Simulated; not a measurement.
Breaking a bond: AsH, singlet (an excited spin state: the ground state is a triplet).

- CASSCF(6,5)/cc-pVTZ
- RCCSD = CCSD on RHF/cc-pVTZ, cores with 3d frozen

The active space was taken from AVAS on the full valence shells. The lowest solution found at each distance is kept, so the active orbitals can change their character along the curve. Natural occupation numbers of the active orbitals and the T1 diagnostic of RCCSD:

```
R / Å               occupations     T1
-----  ------------------------  -----
1.09   2.00 1.99 1.00 1.00 0.01  0.011
1.17   2.00 1.99 1.00 1.00 0.01  0.011
1.25   2.00 1.99 1.00 1.00 0.01  0.011
1.31   2.00 1.98 1.00 1.00 0.02  0.011
1.36   2.00 1.98 1.00 1.00 0.02  0.011
1.44   2.00 1.98 1.00 1.00 0.02  0.011
1.46   2.00 1.98 1.00 1.00 0.02  0.011
1.51   2.00 1.97 1.00 1.00 0.03  0.011
1.56   2.00 1.97 1.00 1.00 0.03  0.012
1.61   2.00 1.96 1.00 1.00 0.04  0.012
1.71   2.00 1.95 1.00 1.00 0.05  0.013
1.80   2.00 1.94 1.00 1.00 0.06  0.014
1.89   2.00 1.93 1.00 1.00 0.07  0.015
2.01   2.00 1.90 1.00 1.00 0.10  0.017
2.18   2.00 1.86 1.00 1.00 0.14  0.021
2.40   2.00 1.78 1.00 1.00 0.22  0.029
2.64   2.00 1.68 1.00 1.00 0.32      —
2.98   2.00 1.51 1.00 1.00 0.50      —
3.31   2.00 1.35 1.00 1.00 0.65      —
3.76   2.00 1.20 1.00 1.00 0.80      —
4.36   2.00 1.00 1.00 1.00 1.00      —
```

Dashes: no converged value, or the column stops at the first point that the program doubted or that broke a chosen test of continuity, which isn't proof of a fault.

The scan ran from 1.09 to 5.09 Å; beyond the distances shown full CI changes its symmetry label. The T1 diagnostic of CCSD on the restricted reference of RCCSD exceeds 0.045 at 2.98 to 4.36 Å.
